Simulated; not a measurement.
# Stack of 1T-PdSeTe under Al2STe, unshifted in a perpendicular field, part 2 of 3

Wanted: the out-of-plane response of the stack of 1T-PdSeTe under Al2STe, unshifted. A positive field points along +c.

Plane-wave DFT, PBE-D4, built-in PAW.

So far. Step 2 (Relaxing the slab): The lattice constant a goes from 3.855 to 3.817 Å.

**3. Atoms held, field 0**

A sawtooth potential applies the field, turning back in the middle of the vacuum. With the dipole correction the typed value is the field outside the slab. The induced dipole is small, so the SCF threshold is tight.

The cell differs from the one that the last finished run ended in (c 51.182 → 29.268 Å).

Input file input.yaml:

```yaml
crystal:
  lattice:
    - [3.8174356719, 0.0, 0.0]
    - [-1.9087178359, 3.3059962692, 0.0]
    - [0.0, 0.0, 29.2679662647]
  atoms:
    - { symbol: Te, position: [0.6666666667, 0.3333333333, 0.3075034295] }
    - { symbol: Pd, position: [0.0, 0.0, 0.3570920339] }
    - { symbol: Se, position: [0.3333333333, 0.6666666667, 0.4013248614] }
    - { symbol: Te, position: [0.3333333333, 0.6666666667, 0.5248538189] }
    - { symbol: Al, position: [0.0, 0.0, 0.5730551669] }
    - { symbol: Al, position: [0.0, 0.0, 0.6604531783] }
    - { symbol: S, position: [0.3333333333, 0.6666666667, 0.6924965705] }
kpoints:
  mp_grid: { grid: [12, 12, 1] }
  band_path:
    path: [[0, 0, 0], [0.5, 0, 0], [0.33333333, 0.33333333, 0], [0, 0, 0]]
    npoints: 16
hamiltonian:
  xc: pbe
  dispersion: d4
scf:
  occupations: { method: fermi_dirac, width: 0.02585 }
  convergence: { dr2_threshold: 1.0e-10 }
efield:
  axis: 3
  dipole_correction: true
  ramp_position: 0.97
  ramp_width: 0.06
  amplitude: 0
output:
  dos: { projected: true, e_range: [-6, 5] }
  bader: true
  write_potential: true
  write_density: true
  volumetric_format: npy
  elf: true
```

Started as:

```sh
$ dft run input.yaml --threads 4 --pin off --max-ram 6144MiB --backend cpu --events-out ev --progress --plain --runs-dir out
```

Numbers of over 12 decimals in the logs are rounded to 6 here.

The program printed:

```text
[...]
Crystal: 7 atoms, lattice volume = 369.374 Å³
Basis set: ecut = 420 eV, 7249 PW (Γ)
Bands: 47, of which v1, the nominal top of the filled ones, is band 39 counted from 1 (38 counted from 0)
Symmetry: 6 space group operations
[...]
k-points: 19 of 144 (time reversal used)
[...]
SCF iter   1: F=—  HF=-28383.920405 eV  |F-HF|=—  |Δ(HF+E_count)|=         —  Δρ=2.14e-3  dr2=6.57e-2  ethr=1.77e-3  p=-0.053 e·Å  D=-2.60e-2 V/Å  ΔV_dip=0.76 eV  dr2_dipole=2.32e-2  V_vac-E_F(+/−)=5.19/4.43 eV  ⟨swp⟩=10.8  Hψ=4320  notcnv=0  defer=3
efield: sawtooth ramp at fractional position 0.9700 (set: `efield.ramp_position`, or a place that a band, a saddle search or an elastic batch's reference lends), width 0.0600; the density the first Hamiltonian is built on has a dipole p = -0.053 e·Å; the dipole correction subtracts the counter field D = -2.60e-2 V/Å, which shifts the + side's vacuum level by +0.76 eV against the − side's; the planar-averaged density in the ramp window peaks in size at 1.5e-5 e/Å³
[...]
SCF iter   2: F=—  HF=-28383.920417 eV  |F-HF|=—  |Δ(HF+E_count)|=   1.17e-5  Δρ=1.68e-3  dr2=5.46e-2  ethr=8.42e-5  p=-0.009 e·Å  D=-4.53e-3 V/Å  ΔV_dip=0.13 eV  dr2_dipole=2.18e-2  V_vac-E_F(+/−)=4.66/4.53 eV  ⟨swp⟩=4.0  Hψ=1591  notcnv=0  defer=37
[...]
SCF iter  14: F=-28383.915241 eV  HF=-28383.915241 eV  |F-HF|=6.91e-11  |Δ(HF+E_count)|=  1.82e-11  Δρ=5.71e-8  dr2=7.92e-11  ethr=1.00e-12  p=-0.034 e·Å  D=-1.65e-2 V/Å  ΔV_dip=0.48 eV  dr2_dipole=1.82e-11  V_vac-E_F(+/−)=4.86/4.38 eV  ⟨swp⟩=1.5  Hψ=1852  notcnv=0
SCF 1 converged in 14 iterations: F = -28383.915241 eV  dr2 = 7.92e-11
[...]
NSCF: frozen V_eff on 49 k-points
efield: sawtooth ramp at fractional position 0.9700 (kept from the solve that this one continues, or follows in the run), width 0.0600; the density the first Hamiltonian is built on has a dipole p = -0.034 e·Å; the dipole correction subtracts the counter field D = -1.65e-2 V/Å, which shifts the + side's vacuum level by +0.48 eV against the − side's; the planar-averaged density in the ramp window peaks in size at 8.2e-6 e/Å³
[...]
SCF converged after 14 iterations
Free energy (F): -28383.915241 eV
[...]
Internal energy: -28383.915187 eV  (E = F + TS)
E sigma→0 (E₀):  -28383.915214 eV
Entropy (-TS):   -0.000054 eV (-0.008 meV/atom)
Fermi energy:    1.448632 eV
Dipole field:    D = -0.016460 V/Å  (p = -0.033600 e·Å, saw-weighted, corrected)
Work function:   Φ+ = 4.8582 eV   Φ− = 4.3764 eV
Levels:          The Fermi level and band energies are counted from a zero that moves with the ramp; work functions are not
[...]
--- Band table (eV; the first three rows and the last of 19) ---
  k-point 0: bands = [... 35 lower, 1.1804, 1.1804, 1.3099, 1.3099, 2.8436, 3.2764, 3.2764, 5.0218, ... 4 higher]
  k-point 1: bands = [... 35 lower, 0.8331, 1.0593, 1.0906, 1.2136, 2.7984, 3.1577, 3.1819, 4.7691, ... 4 higher]
  k-point 2: bands = [... 35 lower, 0.3791, 0.7192, 0.9679, 1.1301, 1.9539, 3.0117, 3.5697, 4.3174, ... 4 higher]
  k-point 18: bands = [... 35 lower, -0.9422, -0.6405, -0.5488, -0.2602, 1.6522, 2.2285, 2.5677, 4.3668, ... 4 higher]
--- Bader charges: 7 sites ---
  site symbol  charge [e]  shift [e] shared [e]
     0     Te      0.1522     0.0026     0.1522
     1     Pd      0.0150     0.0063     0.0150
     2     Se     -0.1927     0.0037    -0.1927
     3     Te     -1.2650     0.0010    -1.2650
     4     Al      1.5847     0.0074     1.4982
     5     Al      1.4496     0.0188     1.3010
     6      S     -1.5034     0.0002    -1.5086
  maxima off the nuclei: 1, with 0.2404 electrons
  on the straight line to a nucleus their density falls by 3.3e-5 of itself; PAW files or a low cutoff
  can make one that falls by little (a run on other files and one at a higher cutoff tell): if they did, read the shared
  charge, to which what the maxima have on the atom's side is counted
  estimated error of the sums over rays = 5.3e-4 e
```

Elapsed: 24 s, on 4 threads of Intel Xeon 6975P-C (Granite Rapids), shared host; peak memory 1.2 GiB; 94 s of CPU time.

This step gave:

```
dipole along the normal            : -0.03360 e·Å
gap along the path                 : 0.3086 eV
smallest direct gap along the path : 0.6940 eV
step between the vacuum levels     : 0.4818 eV
ionisation energy, upper face      : 4.997 eV
electron affinity, upper face      : 4.688 eV
ionisation energy, lower face      : 4.515 eV
gap, the smaller of path and mesh  : 0.3086 eV
```

Running mean over a fixed 2.8 Å (it still follows the layers) of the planar mean; the ramp of the sawtooth is left out. Electron's electrostatic potential energy less the Fermi level against z:

```
z (Å)  electron's electrostatic potential energy less the Fermi level (eV)
    4                                                                 4.38
    5                                                                 4.37
    6                                                                 4.28
    7                                                                 3.08
    8                                                                 1.07
    9                                                                -2.89
   10                                                                -5.49
   11                                                                -5.80
   12                                                                -1.82
   13                                                                 1.62
   14                                                                 1.88
   15                                                               -0.769
   16                                                                -2.72
   17                                                                -1.97
   18                                                                -1.17
   19                                                                -3.02
   20                                                                -3.90
   21                                                               -0.995
   22                                                                 3.39
   23                                                                 4.78
   24                                                                 4.85
   25                                                                 4.86
   26                                                                 4.86
```

The density of states has structure finer than the step of the table below, so its rows give means over 0.25 eV, whole bins alone (the curve runs from -6 to 2.16 eV). Peaks (eV: height): -5.310: 14.7, -5.060: 13.1, -5.010: 24.2, -4.920: 13.8, -3.680: 12.8, -3.020: 14.4, -2.800: 13.5.

The density of states by energy, zero at the Fermi level of the run, which the smearing sets inside the gap; means over each step:

energy (eV), density of states (states/eV a cell) and a bar:
```
    -5.75        3.2 ########
    -5.50        4.3 ###########
    -5.25        4.5 ###########
    -5.00       11.8 ##############################
    -4.75        2.9 #######
    -4.50        5.4 ##############
    -4.25        6.3 ################
    -4.00        8.0 ####################
    -3.75       10.1 ##########################
    -3.50        4.6 ############
    -3.25        4.5 ###########
    -3.00        6.3 ################
    -2.75        6.9 #################
    -2.50        4.0 ##########
    -2.25        3.1 ########
    -2.00        6.4 ################
    -1.75        4.6 ############
    -1.50        5.9 ###############
    -1.25        4.9 ############
    -1.00        3.3 ########
    -0.75        2.4 ######
    -0.50        2.1 #####
    -0.25        1.9 #####
     0.00        0.0 
     0.25        1.3 ###
     0.50        3.6 #########
     0.75        2.6 #######
     1.00        3.9 ##########
     1.25        4.8 ############
     1.50        3.6 #########
     1.75        1.8 #####
     2.00        1.3 ###
```

Projected DOS per atom over height of the atomic layer and energy from the Fermi level. Layers: Te Pd Se Te Al Al S from below.

Values in states/eV, 22 rows by 7 columns, each cell a mean:
```
0.05 0.02 0.03 0.14 0.22 0.64 0.22
0.45 0.17 0.26 0.21 0.28 0.61 0.26
1.34 0.62 0.96 0.29 0.35 0.64 0.31
1.17 0.64 0.93 0.09 0.14 0.14 0.08
1.10 0.70 1.09 0.04 0.05 0.04 0.02
0.26 0.19 0.30 0.01 0.01 0.00 0.00
0.33 0.06 0.59 0.27 0.06 0.05 0.07
0.53 0.15 0.72 0.49 0.13 0.07 0.09
0.74 0.27 0.84 0.73 0.30 0.14 0.20
1.04 0.52 1.22 1.21 0.67 0.33 0.46
0.85 0.60 0.94 1.17 0.73 0.33 0.28
1.20 0.87 1.08 0.92 0.61 0.24 0.26
0.68 0.90 0.57 1.13 0.34 0.03 0.41
0.96 2.61 0.84 1.49 0.45 0.06 0.87
0.18 2.05 0.30 0.48 0.22 0.20 1.36
0.22 2.62 0.23 0.71 0.46 0.64 2.64
0.60 2.92 0.84 0.77 0.45 0.59 1.79
0.83 2.20 0.95 0.25 0.12 0.27 0.71
0.91 1.67 0.69 0.17 0.11 0.35 0.77
0.85 3.95 1.43 0.44 0.27 0.28 0.48
1.25 1.95 0.74 0.72 0.51 0.12 0.14
0.51 0.43 0.32 0.79 0.80 0.47 0.45
```
Columns: height of the atomic layer (Å) from 9 to 20.3 (not evenly spaced); rows upwards: energy from the Fermi level (eV) from -5.96 to 2.14.

Electronic bands along the path, in eV, zero at the Fermi level of the run, which the smearing sets inside the gap:

```
  point  band 36  band 37  band 38  band 39  band 40  band 41  band 42  band 43
      Γ    -0.27    -0.27    -0.14    -0.14     1.40     1.83     1.83     3.57
halfway    -1.22    -1.13    -0.89    -0.64     0.30     1.46     1.72     2.69
      M    -2.14    -2.10    -1.73    -1.61     0.80     1.15     1.46     2.05
halfway    -2.46    -2.05    -1.98    -1.51     0.53     0.96     1.39     2.68
      K    -2.39    -2.09    -2.00    -1.71     0.20     0.78     1.12     2.92
halfway    -1.70    -1.64    -1.17    -0.48     0.53     0.80     2.27     2.96
      Γ    -0.27    -0.27    -0.14    -0.14     1.40     1.83     1.83     3.57
```

Electrostatic potential energy in the ca plane at fractional y = 0.667, with atoms of Se and Te and S within 0.2 Å of it. With pseudopotentials it is smooth inside the atoms' cores, unlike the true potential.

Ten even steps from '0' (-18 eV) to '9' (6 eV), each cell a mean:
```
99999999999999865566678899999999988876678887
99999999999999753456667899999999998876567887
99999999999999865567778899999999988877678887
99999999999999887778887667899998753567788998
99999999999999988889874000489997212126899999
99999999999999999999860132079984199814899999
99999999999999999999850353069983399933899999
99999999999999999999860131179985189714899999
99999999999999988888885101589997301037889999
99999999999999877778887777899998765577788998
```
Columns run along c (16.0 Å, from fractional 0.11 to 0.65 of the cell; values clipped at the 3rd and 97th percentile), rows up along a (3.8 Å). Atoms in or near the plane, at fractional coordinates: Se at (0.40, 0.33), Te at (0.52, 0.33).

ELF in the ca plane at fractional y = 0.667, with atoms of Se and Te and S within 0.2 Å of it. It is the smooth field of the valence electrons, not physical close to the nuclei.

Ten even steps from '0' (0.00) to '9' (0.93), each cell a mean:
```
66666422222211000123455544566433443210000000
76666422211000000001123433577532221000000000
66665422223321000234456654466433554321000000
45554322467775202676667764332235888765310000
22222113688887413765445663110147898998642000
00000025764688514752003553100158854899853100
00000025641488514751102453100158710799863100
00000024765688514763113553100148865899853100
22332113678887303775446764211137898998631000
55554322356664101566667764333235787764210000
```
Columns run along c (16.0 Å, from fractional 0.28 to 0.82 of the cell), rows up along a (3.8 Å). Atoms in or near the plane, at fractional coordinates: Se at (0.40, 0.33), Te at (0.52, 0.33), S at (0.69, 0.33).

Valence density in the ca plane at fractional y = 0.667, with atoms of Se and Te and S within 0.2 Å of it. It is the smooth field of the valence electrons, not physical close to the nuclei.

Ten steps, logarithmic in the rise over the least value, from '0' (0 e/Å³) to '9' (28 e/Å³), each cell a mean:
```
00000000000000000011121111100000000000111000
00000000000000000011222221100000000000000000
00000000000000000011111111110000000001111000
00000000000000000001111111111100000112211100
00000000000000000000000011233210001234421100
00000000000000000000000012588521001357742100
00000000000000000000000012699621001368852100
00000000000000000000000012477421001257642100
00000000000000000000000011233210000123321100
00000000000000000001111111111100000011111100
```
Columns run along c (16.0 Å, from fractional 0.06 to 0.61 of the cell), rows up along a (3.8 Å). Atoms in or near the plane, at fractional coordinates: Se at (0.40, 0.33), Te at (0.52, 0.33).

The gap is 0.31 eV, with the valence edge 5.00 eV and the conduction edge 4.69 eV under the upper vacuum level. Spin-orbit coupling, left out in this run, matters for the bands of elements this heavy.

**4. Single point, field 0.03 V/Å**

Edit input.yaml of step 3 so:

```diff
@@ -29,6 +29,4 @@
   ramp_width: 0.06
-  amplitude: 0
+  amplitude: 0.03
 output:
-  dos: { projected: true, e_range: [-6, 5] }
-  bader: true
   write_potential: true
@@ -36,2 +34 @@
   volumetric_format: npy
-  elf: true
```

The program printed:

```text
[...]
Crystal: 7 atoms, lattice volume = 369.374 Å³
Basis set: ecut = 420 eV, 7249 PW (Γ)
Bands: 47, of which v1, the nominal top of the filled ones, is band 39 counted from 1 (38 counted from 0)
Symmetry: 6 space group operations
[...]
k-points: 19 of 144 (time reversal used)
[...]
k-point 0: bands = [... 35 lower, 1.1714, 1.1714, 1.3020, 1.3020, 2.8550, 3.2586, 3.2586, 4.9934, ... 4 higher]
  k-point 1: bands = [... 35 lower, 0.8225, 1.0556, 1.0784, 1.2003, 2.7806, 3.1641, 3.1694, 4.7770, ... 4 higher]
  k-point 2: bands = [... 35 lower, 0.3630, 0.7186, 0.9516, 1.1198, 1.9362, 2.9939, 3.5813, 4.3234, ... 4 higher]
  k-point 18: bands = [... 35 lower, -0.9475, -0.6588, -0.5432, -0.2709, 1.6347, 2.2145, 2.5689, 4.3712, ... 4 higher]
[key lines of the parts left out:]
SCF converged after 16 iterations
Free energy (F): -28383.914633 eV
Fermi energy:    1.435727 eV
Dipole field:    D = -0.003410 V/Å  (p = -0.006962 e·Å, saw-weighted, corrected)
```

Run time: 11 s. Hardware: 4 threads; peak memory 1.1 GiB.

The dipole is -0.00696 e·Å, 0.0266 e·Å from its value without field, and the gap 0.299 eV.

**5. Atoms held, field -0.03 V/Å**

Edit input.yaml of step 4 so:

```diff
@@ -29,3 +29,3 @@
   ramp_width: 0.06
-  amplitude: 0.03
+  amplitude: -0.03
 output:
```

The program printed:

```text
[...]
Crystal: 7 atoms, lattice volume = 369.374 Å³
Basis set: ecut = 420 eV, 7249 PW (Γ)
Bands: 47, of which v1, the nominal top of the filled ones, is band 39 counted from 1 (38 counted from 0)
Symmetry: 6 space group operations
[...]
k-points: 19 of 144 (time reversal used)
[...]
k-point 0: bands = [... 35 lower, 1.1882, 1.1882, 1.3190, 1.3190, 2.8320, 3.2943, 3.2943, 5.0366, ... 4 higher]
  k-point 1: bands = [... 35 lower, 0.8439, 1.0621, 1.1031, 1.2275, 2.8162, 3.1457, 3.1998, 4.7608, ... 4 higher]
  k-point 2: bands = [... 35 lower, 0.3957, 0.7195, 0.9844, 1.1405, 1.9717, 3.0296, 3.5578, 4.3111, ... 4 higher]
  k-point 18: bands = [... 35 lower, -0.9372, -0.6221, -0.5546, -0.2493, 1.6697, 2.2420, 2.5667, 4.3621, ... 4 higher]
[key lines of the parts left out:]
SCF converged after 17 iterations
Free energy (F): -28383.916649 eV
Fermi energy:    1.462181 eV
Dipole field:    D = -0.029504 V/Å  (p = -0.060226 e·Å, saw-weighted, corrected)
```

Wall time 11 s (4 threads); peak memory 1.1 GiB.

The dipole is -0.0602 e·Å, -0.0266 e·Å from its value without field, and the gap 0.317 eV.

**6. Single point, field 0.15 V/Å**

Edit input.yaml of step 5 so:

```diff
@@ -29,3 +29,3 @@
   ramp_width: 0.06
-  amplitude: -0.03
+  amplitude: 0.15
 output:
```

The program printed:

```text
[...]
Crystal: 7 atoms, lattice volume = 369.374 Å³
Basis set: ecut = 420 eV, 7249 PW (Γ)
Bands: 47, of which v1, the nominal top of the filled ones, is band 39 counted from 1 (38 counted from 0)
Symmetry: 6 space group operations
[...]
k-points: 19 of 144 (time reversal used)
[...]
k-point 0: bands = [... 35 lower, 1.1243, 1.1243, 1.2795, 1.2795, 2.8982, 3.1886, 3.1886, 4.7383, ... 4 higher]
  k-point 1: bands = [... 35 lower, 0.7837, 1.0298, 1.0329, 1.1567, 2.7107, 3.0942, 3.2140, 4.8022, ... 4 higher]
  k-point 2: bands = [... 35 lower, 0.3059, 0.7116, 0.8894, 1.0812, 1.8668, 2.9239, 3.6248, 4.3441, ... 4 higher]
  k-point 18: bands = [... 35 lower, -0.9705, -0.7308, -0.5234, -0.3118, 1.5661, 2.1554, 2.5753, 4.3862, ... 4 higher]
[key lines of the parts left out:]
SCF converged after 16 iterations
Free energy (F): -28383.920206 eV
Fermi energy:    1.389394 eV
Dipole field:    D = 0.048965 V/Å  (p = 0.099951 e·Å, saw-weighted, corrected)
```

Elapsed: 11 s, on 4 threads; peak memory 1.1 GiB; 42 s of CPU time.

The dipole is 0.1000 e·Å, 0.134 e·Å from its value without field, and the gap 0.252 eV.

**7. Single point, field 0.25 V/Å**

Edit input.yaml of step 6 so:

```diff
@@ -29,3 +29,3 @@
   ramp_width: 0.06
-  amplitude: 0.15
+  amplitude: 0.25
 output:
```

The program printed:

```text
[...]
Crystal: 7 atoms, lattice volume = 369.374 Å³
Basis set: ecut = 420 eV, 7249 PW (Γ)
Bands: 47, of which v1, the nominal top of the filled ones, is band 39 counted from 1 (38 counted from 0)
Symmetry: 6 space group operations
[...]
k-points: 19 of 144 (time reversal used)
[...]
k-point 0: bands = [... 35 lower, 1.0779, 1.0779, 1.2660, 1.2660, 2.9307, 3.1325, 3.1325, 4.4375, ... 4 higher]
  k-point 1: bands = [... 35 lower, 0.7556, 0.9952, 0.9992, 1.1314, 2.6544, 3.0380, 3.2474, 4.5513, ... 4 higher]
  k-point 2: bands = [... 35 lower, 0.2699, 0.6984, 0.8428, 1.0517, 1.8109, 2.8677, 3.6571, 4.3567, ... 4 higher]
  k-point 18: bands = [... 35 lower, -0.9919, -0.7885, -0.5107, -0.3437, 1.5107, 2.1046, 2.5801, 4.3948, ... 4 higher]
[key lines of the parts left out:]
SCF converged after 16 iterations
Free energy (F): -28383.934678 eV
Fermi energy:    1.354431 eV
Dipole field:    D = 0.092867 V/Å  (p = 0.189568 e·Å, saw-weighted, corrected)
```

Elapsed: 11 s, on 4 threads; peak memory 1.1 GiB.

The dipole is 0.190 e·Å, 0.223 e·Å from its value without field, and the gap 0.211 eV.

**8. Single point, field -0.25 V/Å**

Edit input.yaml of step 7 so:

```diff
@@ -29,4 +29,6 @@
   ramp_width: 0.06
-  amplitude: 0.25
+  amplitude: -0.25
 output:
+  dos: { projected: true, e_range: [-6, 5] }
+  bader: true
   write_potential: true
@@ -34 +36,2 @@
   volumetric_format: npy
+  elf: true
```

The program printed:

```text
[...]
Crystal: 7 atoms, lattice volume = 369.374 Å³
Basis set: ecut = 420 eV, 7249 PW (Γ)
Bands: 47, of which v1, the nominal top of the filled ones, is band 39 counted from 1 (38 counted from 0)
Symmetry: 6 space group operations
[...]
k-points: 19 of 144 (time reversal used)
[...]
k-point 18: bands = [... 35 lower, -0.9080, -0.6030, -0.4854, -0.1639, 1.7996, 2.3164, 2.5794, 4.3209, ... 4 higher]
--- Bader charges: 7 sites ---
  site symbol  charge [e]  shift [e]
     0     Te      0.1723     0.0026
     1     Pd      0.0141     0.0063
     2     Se     -0.2019     0.0038
     3     Te     -1.2616     0.0010
     4     Al      1.6010     0.0067
     5     Al      1.1894     0.0055
     6      S     -1.5132     0.0002
  estimated error of the sums over rays = 4.6e-4 e
[key lines of the parts left out:]
SCF converged after 17 iterations
Free energy (F): -28383.951314 eV
Fermi energy:    1.577182 eV
Dipole field:    D = -0.124795 V/Å  (p = -0.254743 e·Å, saw-weighted, corrected)
```

The job ended after 23 s (4 threads; peak memory 1.2 GiB; 88 s of CPU time).

The dipole is -0.255 e·Å, -0.221 e·Å from its value without field, and the gap 0.350 eV.

[end of part 2 of 3]

[Logs are printed without paths, hosts, clocks, repeated set-up lines and the standing remarks that a program may print on its own settings, such as how far it seeks lower states.]

[Hosts, paths, dates, database ids (printed as entryN), source tags and the programs' standing remarks are cut or masked in the printed files.]

[Maps of the electrostatic potential energy from the program leave out the sawtooth potential of an applied field or a dipole correction, so their vacuum need not be flat; planar profiles and work functions include it.]

[The density of states shown here was stored with 400 of the rows of the run's finer table, so its peaks can read low, often by over a quarter, or be missed, and its means over a window can be off by a tenth or more.]
